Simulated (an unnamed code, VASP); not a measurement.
# SnGe2 in two plane-wave programs, part 2 of 2

One calculation is typed for both programs; each brings its own data sets. How far apart do they land? The cell is generated by rule, not measured, and may not be a known phase. The cell is taken from a series of runs on this material, whose earlier steps may have relaxed, scaled, displaced or heated it; both programs get it as it stands.

VASP 6.6.1 and the unnamed code.

So far. Step 2 (VASP: single point, PBEsol, pair 1): The run ends at a pressure of -1.33 GPa, with forces up to 1.4 eV/Å. Step 3 (unnamed code: single point, PBEsol, pair 1): The run ends at a pressure of -1.24 GPa, with forces up to 1.4 eV/Å.

**5. VASP: single point, PBEsol, pair 2**

Level of this step: PBEsol; plane waves and PAW (Sn_d, Ge_d); invented cell (VASP).

With cell and atoms fixed, the geometry can't cause a difference; cores, projectors, grids and the points listed under the comparison can.

The input, INCAR:

```
SYSTEM = SnGe2
PREC = Accurate
ENCUT = 500
EDIFF = 1E-06
NELM = 120
ISMEAR = 1
SIGMA = 0.2
LREAL = .FALSE.
ALGO = Normal
GGA = PS
NBANDS = 104
LORBIT = 11
LWAVE = .FALSE.
LCHARG = .FALSE.
ISIF = 2
LASPH = .TRUE.
GGA_COMPAT = .FALSE.
KPAR = 2
```

The input, POSCAR:

```
SnGe2
1.0
    5.9457589544      0.0000000000      0.0000000000
    0.0000000000      5.9457589544      0.0000000000
    0.0000000000      0.0000000000     11.8915179088
Sn Ge
4 8
Direct
    0.0000000000      0.0000000000      0.0000000000
    0.0000000000      0.0000000000      0.5000000000
    0.5000000000      0.5000000000      0.2500000000
    0.5000000000      0.5000000000      0.7500000000
    0.2516340834      0.2483659166      0.1250000000
    0.2483659166      0.2516340834      0.6250000000
    0.7483659166      0.7516340834      0.1250000000
    0.7516340834      0.7483659166      0.6250000000
    0.7452429502      0.2452429502      0.3750000000
    0.7547570498      0.2547570498      0.8750000000
    0.2547570498      0.7547570498      0.3750000000
    0.2452429502      0.7452429502      0.8750000000
```

The input, KPOINTS:

```
Automatic mesh
0
Gamma
6 6 4
0 0 0
```

PAW data sets: Sn_d and Ge_d (PBE family, release 64).

On the command line:

```sh
$ mpirun -np 2 vasp_std
```

Numbers of over 12 decimals in the logs are rounded to 6 here.

The log of the run:

```text
[banner, memory and clock lines left out]
running    2 mpi-ranks, on    1 nodes
[...]
[... a notice as in an earlier step ...]

 LDA part: xc-table for (Slater+PW92), standard interpolation
 POSCAR, INCAR and KPOINTS ok, starting setup
[...]
entering main loop
       N       E                     dE             d eps       ncg     rms          rms(c)
DAV:   1     0.219021712850E+04    0.21902E+04   -0.75302E+04 10104   0.333E+03
DAV:   2     0.488462419941E+03   -0.17018E+04   -0.16318E+04  8112   0.104E+03
DAV:   3     0.137190504874E+02   -0.47474E+03   -0.46064E+03  8408   0.284E+02
DAV:   4    -0.404878418505E+02   -0.54207E+02   -0.52527E+02  9208   0.105E+02
[...]
DAV:  12    -0.425386865132E+02   -0.86842E-05   -0.77592E-05  9984   0.599E-02    0.701E-03
DAV:  13    -0.425386875626E+02   -0.10494E-05   -0.51631E-06  6848   0.581E-02    0.199E-03
DAV:  14    -0.425386879493E+02   -0.38666E-06   -0.24695E-06  6584   0.139E-02
   1 F= -.42538688E+02 E0= -.42538168E+02  d E =-.155869E-02
```

Parts of OUTCAR (step 5):

```text
  Total       -0.1258465     -0.1258465     -0.3458963      0.0057375      0.0000000      0.0000000
  in kB       -0.4796230     -0.4796230     -1.3182707      0.0218666      0.0000000      0.0000000
  external PRESSURE =      -0.7591722 kB  Pullay stress =       0.0000000 kB

 POSITION                                       TOTAL-FORCE (eV/Angst)
 -----------------------------------------------------------------------------------
      0.00000      0.00000      0.00000        -0.000000      0.000000      0.000024
      0.00000      0.00000      5.94576        -0.000000      0.000000      0.000024
      2.97288      2.97288      2.97288        -0.000000      0.000000     -0.000007
      2.97288      2.97288      8.91864        -0.000000      0.000000     -0.000007
      1.49616      1.47672      1.48644         0.037261     -0.037352      0.000235
      1.47672      1.49616      7.43220        -0.037352      0.037261      0.000235
      4.44960      4.46904      1.48644        -0.037261      0.037352      0.000235
      4.46904      4.44960      7.43220         0.037352     -0.037261      0.000235
      4.43103      1.45816      4.45932        -0.106786     -0.106874     -0.000243
      4.48760      1.51472     10.40508         0.106874      0.106786     -0.000243
      1.51472      4.48760      4.45932         0.106786      0.106874     -0.000243
      1.45816      4.43103     10.40508        -0.106874     -0.106786     -0.000243
 -----------------------------------------------------------------------------------
    total drift:                                0.000000      0.000000      0.000001

  FREE ENERGIE OF THE ION-ELECTRON SYSTEM (eV)
  ---------------------------------------------------
  free  energy   TOTEN  =       -42.5386879493 eV

  energy  without entropy=      -42.5371292556  energy(sigma->0) =      -42.53816838

[... 2 parts as in an earlier step ...]

[... 1 further part left out ...]
[key lines of the parts left out:]
E-fermi :   2.7008
```

The run ends at a pressure of -0.08 GPa, with forces up to 0.15 eV/Å.

**6. The unnamed code: single point, PBEsol, pair 2**

The same cell, functional, mesh and smearing now go to the unnamed code, which takes its cutoff from its data sets.

The cell is taken from a series of runs on this material, whose earlier steps may have relaxed, scaled, displaced or heated it; both programs get it as it stands.

The input, input.yaml:

```yaml
crystal:
  lattice:
    - [5.9457589544, 0.0, 0.0]
    - [0.0, 5.9457589544, 0.0]
    - [0.0, 0.0, 11.8915179088]
  atoms:
    - { symbol: Sn, position: [0.0, 0.0, 0.0] }
    - { symbol: Sn, position: [0.0, 0.0, 0.5] }
    - { symbol: Sn, position: [0.5, 0.5, 0.25] }
    - { symbol: Sn, position: [0.5, 0.5, 0.75] }
    - { symbol: Ge, position: [0.2516340834, 0.2483659166, 0.125] }
    - { symbol: Ge, position: [0.2483659166, 0.2516340834, 0.625] }
    - { symbol: Ge, position: [0.7483659166, 0.7516340834, 0.125] }
    - { symbol: Ge, position: [0.7516340834, 0.7483659166, 0.625] }
    - { symbol: Ge, position: [0.7452429502, 0.2452429502, 0.375] }
    - { symbol: Ge, position: [0.7547570498, 0.2547570498, 0.875] }
    - { symbol: Ge, position: [0.2547570498, 0.7547570498, 0.375] }
    - { symbol: Ge, position: [0.2452429502, 0.7452429502, 0.875] }
kpoints:
  mp_grid: { grid: [6, 6, 4] }
hamiltonian:
  xc: pbesol
scf:
  occupations: { method: methfessel_paxton, width: 0.2 }
output:
  forces: true
  stress: true
  eigenvalues: true
```

On the command line:

```sh
$ dft run input.yaml --threads 8 --pin off --max-ram 14336MiB --backend cpu --events-out ev --progress --plain --runs-dir out
```

The log of the run:

```text
[...]
Crystal: 12 atoms, lattice volume = 420.390 Å³
Basis set: ecut = 420 eV, 8183 PW (Γ), exchange–correlation on 80×80×160 points (8 copies of the dense FFT grid, shifted against one another)
Bands: 101, of which v1, the nominal top of the filled ones, is band 84 counted from 1 (83 counted from 0)
Symmetry: 4 space group operations
[...]
k-point 0: bands = [... 80 lower, 4.1598, 4.3102, 4.3104, 5.2431, 5.2455, 5.5979, 5.6213, 5.6290, ... 13 higher]
  k-point 1: bands = [... 80 lower, 3.9336, 4.4841, 4.5976, 5.1947, 5.1959, 5.4450, 5.4450, 5.4594, ... 13 higher]
  k-point 2: bands = [... 80 lower, 4.0292, 4.0292, 5.0650, 5.0650, 5.2012, 5.2012, 5.2710, 5.2710, ... 13 higher]
  k-point 38: bands = [... 80 lower, 4.2291, 4.2291, 5.3290, 5.3290, 5.7280, 5.7280, 6.0797, 6.0797, ... 13 higher]
[key lines of the parts left out:]
SCF converged after 7 iterations
Free energy (F): -57813.102542 eV
Fermi energy:    4.962690 eV
P = ⅓ Tr σ = 0.0075 GPa (0.075 kbar)
```

Wall time 34 s (8 threads of Arm Neoverse N1, shared host); peak memory 2.4 GiB.

The run ends at a pressure of 0.01 GPa, with forces up to 0.15 eV/Å.

**7. Differences**

Compared:

| quantity | unnamed code | VASP | difference |
| --- | --- | --- | --- |
| pressure (GPa) | 0.01 | -0.08 | +0.08 |

Forces on 7 of the 12 atoms, those with the largest forces and the largest differences (eV/Å; atoms numbered as in POSCAR):

| atom | unnamed code x, y, z | VASP x, y, z |
| --- | --- | --- |
| Ge6 | -0.037, 0.037, 0.000 | -0.037, 0.037, 0.000 |
| Ge7 | -0.037, 0.037, 0.000 | -0.037, 0.037, 0.000 |
| Ge8 | 0.037, -0.037, 0.000 | 0.037, -0.037, 0.000 |
| Ge9 | -0.107, -0.107, 0.000 | -0.107, -0.107, 0.000 |
| Ge10 | 0.107, 0.107, 0.000 | 0.107, 0.107, 0.000 |
| Ge11 | 0.107, 0.107, 0.000 | 0.107, 0.107, 0.000 |
| Ge12 | -0.107, -0.107, 0.000 | -0.107, -0.107, 0.000 |

The forces differ by 0.2 meV/Å r.m.s., which is 0.3 % of the r.m.s. force of 0.053 eV/Å (both taken over all components).

**8. The unnamed code: single point, PBEsol, pair 3**

A single point takes one fixed geometry, so differences don't come from the geometry; what else differs is listed under the comparison.

The cell is taken from a series of runs on this material, whose earlier steps may have relaxed, scaled, displaced or heated it; both programs get it as it stands.

The input, input.yaml:

```yaml
crystal:
  lattice:
    - [5.9457589544, 0.0, 0.0]
    - [0.0, 5.9457589544, 0.0]
    - [0.0, 0.0, 11.8915179088]
  atoms:
    - { symbol: Sn, position: [0.0, 0.0, 0.0] }
    - { symbol: Sn, position: [0.0, 0.0, 0.5] }
    - { symbol: Sn, position: [0.5, 0.5, 0.25] }
    - { symbol: Sn, position: [0.5, 0.5, 0.75] }
    - { symbol: Ge, position: [0.2532681668, 0.2467318332, 0.125] }
    - { symbol: Ge, position: [0.2467318332, 0.2532681668, 0.625] }
    - { symbol: Ge, position: [0.7467318332, 0.7532681668, 0.125] }
    - { symbol: Ge, position: [0.7532681668, 0.7467318332, 0.625] }
    - { symbol: Ge, position: [0.7404859005, 0.2404859005, 0.375] }
    - { symbol: Ge, position: [0.7595140995, 0.2595140995, 0.875] }
    - { symbol: Ge, position: [0.2595140995, 0.7595140995, 0.375] }
    - { symbol: Ge, position: [0.2404859005, 0.7404859005, 0.875] }
kpoints:
  mp_grid: { grid: [6, 6, 4] }
hamiltonian:
  xc: pbesol
scf:
  occupations: { method: methfessel_paxton, width: 0.2 }
output:
  forces: true
  stress: true
  eigenvalues: true
```

The log of the run:

```text
[...]
Crystal: 12 atoms, lattice volume = 420.390 Å³
Basis set: ecut = 420 eV, 8183 PW (Γ), exchange–correlation on 80×80×160 points (8 copies of the dense FFT grid, shifted against one another)
Bands: 101, of which v1, the nominal top of the filled ones, is band 84 counted from 1 (83 counted from 0)
Symmetry: 4 space group operations
[...]
k-point 0: bands = [... 80 lower, 4.1681, 4.3127, 4.3135, 5.2425, 5.2518, 5.5597, 5.6006, 5.6016, ... 13 higher]
  k-point 1: bands = [... 80 lower, 3.9346, 4.4890, 4.5980, 5.1857, 5.1903, 5.4325, 5.4553, 5.4556, ... 13 higher]
  k-point 2: bands = [... 80 lower, 4.0407, 4.0407, 5.0598, 5.0598, 5.1689, 5.1689, 5.3089, 5.3089, ... 13 higher]
  k-point 38: bands = [... 80 lower, 4.2322, 4.2322, 5.3312, 5.3312, 5.7262, 5.7262, 6.0528, 6.0528, ... 13 higher]
[key lines of the parts left out:]
SCF converged after 7 iterations
Free energy (F): -57813.142895 eV
Fermi energy:    4.967354 eV
P = ⅓ Tr σ = -0.0082 GPa (-0.082 kbar)
```

Wall time 34 s (8 threads of Arm Neoverse N1, shared host); peak memory 2.4 GiB.

The run ends at a pressure of -0.01 GPa, with forces up to 0.30 eV/Å.

**9. VASP: single point, PBEsol, pair 3**

The same cell, functional, mesh and smearing now go to VASP, with its own data sets.

INCAR is that of step 5.

The input, POSCAR:

```
SnGe2
1.0
    5.9457589544      0.0000000000      0.0000000000
    0.0000000000      5.9457589544      0.0000000000
    0.0000000000      0.0000000000     11.8915179088
Sn Ge
4 8
Direct
    0.0000000000      0.0000000000      0.0000000000
    0.0000000000      0.0000000000      0.5000000000
    0.5000000000      0.5000000000      0.2500000000
    0.5000000000      0.5000000000      0.7500000000
    0.2532681668      0.2467318332      0.1250000000
    0.2467318332      0.2532681668      0.6250000000
    0.7467318332      0.7532681668      0.1250000000
    0.7532681668      0.7467318332      0.6250000000
    0.7404859005      0.2404859005      0.3750000000
    0.7595140995      0.2595140995      0.8750000000
    0.2595140995      0.7595140995      0.3750000000
    0.2404859005      0.7404859005      0.8750000000
```

KPOINTS is that of step 5.

On the command line:

```sh
$ mpirun -np 2 vasp_std
```

The log of the run:

```text
[... set-up lines as in an earlier step ...]
 entering main loop
       N       E                     dE             d eps       ncg     rms          rms(c)
DAV:   1     0.219273533677E+04    0.21927E+04   -0.75249E+04 10168   0.333E+03
DAV:   2     0.488679471145E+03   -0.17041E+04   -0.16342E+04  8112   0.105E+03
DAV:   3     0.133081052299E+02   -0.47537E+03   -0.46172E+03  8488   0.284E+02
DAV:   4    -0.405640897752E+02   -0.53872E+02   -0.52135E+02  9264   0.105E+02
[...]
DAV:  12    -0.425790148940E+02   -0.88321E-05   -0.75312E-05 10128   0.695E-02    0.683E-03
DAV:  13    -0.425790160990E+02   -0.12050E-05   -0.80606E-06  6592   0.438E-02    0.238E-03
DAV:  14    -0.425790165448E+02   -0.44578E-06   -0.30372E-06  6416   0.193E-02
   1 F= -.42579017E+02 E0= -.42578883E+02  d E =-.401113E-03
```

Hardware: 2 MPI ranks of AMD EPYC 7R43 (Zen 3), shared host.

From OUTCAR (step 9):

```text
  Total       -0.2294497     -0.2294497     -0.3168067      0.0174188      0.0000000      0.0000000
  in kB       -0.8744725     -0.8744725     -1.2074054      0.0663860      0.0000000      0.0000000
  external PRESSURE =      -0.9854501 kB  Pullay stress =       0.0000000 kB

 POSITION                                       TOTAL-FORCE (eV/Angst)
 -----------------------------------------------------------------------------------
      0.00000      0.00000      0.00000         0.000000      0.000000      0.000087
      0.00000      0.00000      5.94576         0.000000      0.000000      0.000087
      2.97288      2.97288      2.97288         0.000000      0.000000      0.000099
      2.97288      2.97288      8.91864         0.000000      0.000000      0.000099
      1.50587      1.46701      1.48644         0.073416     -0.073829      0.000937
      1.46701      1.50587      7.43220        -0.073829      0.073416      0.000937
      4.43989      4.47875      1.48644        -0.073416      0.073829      0.000937
      4.47875      4.43989      7.43220         0.073829     -0.073416      0.000937
      4.40275      1.42987      4.45932        -0.209888     -0.210370     -0.001029
      4.51589      1.54301     10.40508         0.210370      0.209888     -0.001029
      1.54301      4.51589      4.45932         0.209888      0.210370     -0.001029
      1.42987      4.40275     10.40508        -0.210370     -0.209888     -0.001029
 -----------------------------------------------------------------------------------
    total drift:                               -0.000001     -0.000001      0.000001

  FREE ENERGIE OF THE ION-ELECTRON SYSTEM (eV)
  ---------------------------------------------------
  free  energy   TOTEN  =       -42.5790165448 eV

  energy  without entropy=      -42.5786154317  energy(sigma->0) =      -42.57888284

[... 2 parts as in an earlier step ...]

[... 1 further part left out ...]
[key lines of the parts left out:]
E-fermi :   2.7055
```

The run ends at a pressure of -0.10 GPa, with forces up to 0.30 eV/Å.

**10. Side by side**

Both answers:

| quantity | unnamed code | VASP | difference |
| --- | --- | --- | --- |
| pressure (GPa) | -0.01 | -0.10 | +0.09 |

Forces on 7 of the 12 atoms, those with the largest forces and the largest differences (eV/Å; atoms numbered as in POSCAR):

| atom | unnamed code x, y, z | VASP x, y, z |
| --- | --- | --- |
| Ge6 | -0.074, 0.074, 0.001 | -0.074, 0.073, 0.001 |
| Ge7 | -0.074, 0.074, 0.001 | -0.073, 0.074, 0.001 |
| Ge8 | 0.074, -0.074, 0.001 | 0.074, -0.073, 0.001 |
| Ge9 | -0.210, -0.211, -0.001 | -0.210, -0.210, -0.001 |
| Ge10 | 0.211, 0.210, -0.001 | 0.210, 0.210, -0.001 |
| Ge11 | 0.210, 0.211, -0.001 | 0.210, 0.210, -0.001 |
| Ge12 | -0.211, -0.210, -0.001 | -0.210, -0.210, -0.001 |

The forces differ by 0.3 meV/Å r.m.s., which is 0.3 % of the r.m.s. force of 0.105 eV/Å (both taken over all components).

**11. What came out**

```json
{
  "r.m.s. force difference (single point, PBEsol, pair 1)": "0.23 % of the r.m.s. force",
  "r.m.s. force difference (single point, PBEsol, pair 2)": "0.18 meV/Å",
  "r.m.s. force difference (single point, PBEsol, pair 3)": "0.31 meV/Å"
}
```

What this shows: The r.m.s. force difference is 0.23 % of the r.m.s. force (single point, PBEsol, pair 1), within the 3 % picked in this series as the mark of a large difference. How closely two codes agree says nothing of how well the functional describes the real material.

[Lines on the potential files, build, host, timing and source positions are cut from VASP's logs without a mark.]

[Logs are printed without paths, hosts, clocks, repeated set-up lines and the standing remarks that a program may print on its own settings, such as how far it seeks lower states.]

[Hosts, paths, dates, database ids (printed as entryN), source tags and the programs' standing remarks are cut or masked in the printed files.]

[VASP runs that did not converge can be left out without a line of their own.]
